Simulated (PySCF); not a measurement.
Gas-phase reaction: GaH₃ + 2 C₃H₇ (i-propyl) + GaH → 2 Ga(CH₃)₃

Computed with PySCF and rigid-rotor harmonic-oscillator thermochemistry at 1 bar. † marks an energy on the PBE0/def2-TZVP geometry and frequencies; other levels use their own. 6-31G* has spherical d functions here. Open shells (unrestricted): C₃H₇ (i-propyl) (multiplicity 2); the rest are closed-shell singlets. B3LYP is the form with VWN-RPA correlation. Ga: all electrons, no relativistic terms. Methyl groups turn as free rotors in Ga(CH₃)₃. GaH₃, GaH: computed as isolated molecules; such fragments, hydroxides, amides, oligomers or adducts are transient or little studied in the gas. The harmonic model lacks anharmonicity and excited electronic states, which grow with temperature; levels with a mode under 35 cm⁻¹ are left out. Internal rotation in C₃H₇ (i-propyl) is treated as a harmonic vibration of one conformer, which makes the entropy rough.

| level | ΔE electronic, kJ | ΔH°(298 K), kJ | ΔS°(298 K), J/K | ΔG°(1800 K), kJ |
|---|---|---|---|---|
| B3LYP/6-31G* | -504 | -472 | -292 | 56 |
| BLYP/def2-TZVP† | -507 | -478 | -294 | 51 |
| HF/6-31G* | -386 | -356 | -289 | 166 |
| HF/def2-TZVP† | -398 | -369 | -294 | 160 |
| PBE/def2-SVP | -536 | -507 | -290 | 15 |
| PBE0/def2-SVP† | -542 | -514 | -294 | 15 |
| r2SCAN/def2-TZVP† | -565 | -536 | -294 | -8 |
| ωB97X-V/def2-TZVP† | -585 | -557 | -294 | -28 |
ΔH° is lowest at ωB97X-V/def2-TZVP† and highest at HF/6-31G*. No reference value is set beside these.
